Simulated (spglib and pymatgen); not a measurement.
# Ba2ZnF6 in I4/mmm

```cif
data_Ba4F12Zn2
_chemical_formula_sum 'Ba4 Zn2 F12'
_space_group_name_H-M_alt 'I4/mmm'
_space_group_IT_number 139
_space_group_name_Hall '-I 4 2'
_cell_length_a 4.20041
_cell_length_b 4.20041
_cell_length_c 16.33883
_cell_angle_alpha 90.000
_cell_angle_beta 90.000
_cell_angle_gamma 90.000
loop_
_atom_site_label
_atom_site_type_symbol
_atom_site_symmetry_multiplicity
_atom_site_Wyckoff_symbol
_atom_site_fract_x
_atom_site_fract_y
_atom_site_fract_z
_atom_site_occupancy
Ba1 Ba 4 e 0.00000 0.00000 0.15181 1
Zn1 Zn 2 b 0.00000 0.00000 0.50000 1
F1 F 4 e 0.00000 0.00000 0.37936 1
F2 F 4 c 0.00000 0.50000 0.00000 1
F3 F 4 d 0.00000 0.50000 0.25000 1
```

Q: Describe the stacking of atomic layers parallel to (001) and the surface mesh of an ideal cut.

A: Surface mesh 4.200 Å × 4.200 Å, angle 90.0°, area 17.64 Å². The stacking repeats (up to a lateral shift) every 8.169 Å. Layers (atoms within 0.1 Å grouped), per mesh:

| layer | height (Å) | atoms | formal charge | gap to next (Å) |
|---|---|---|---|---|
| 1 | 0.00 | F | -1 | 0.51 |
| 2 | 0.51 | Ba | +2 | 1.60 |
| 3 | 2.11 | F2 | -2 | 1.60 |
| 4 | 3.72 | Ba | +2 | 0.51 |
| 5 | 4.23 | F | -1 | 1.97 |
| 6 | 6.20 | F2 Zn | 0 | 1.97 |

With formal charges Ba +2, Zn +2, F -1: the layers are charged, but a repeat unit that starts at layer 6 has no dipole, Tasker type II (non-polar for that cut).

Structure: Materials Project mp-7739, relaxed with DFT. (spglib and pymatgen; tolerance 0.01 Å.)
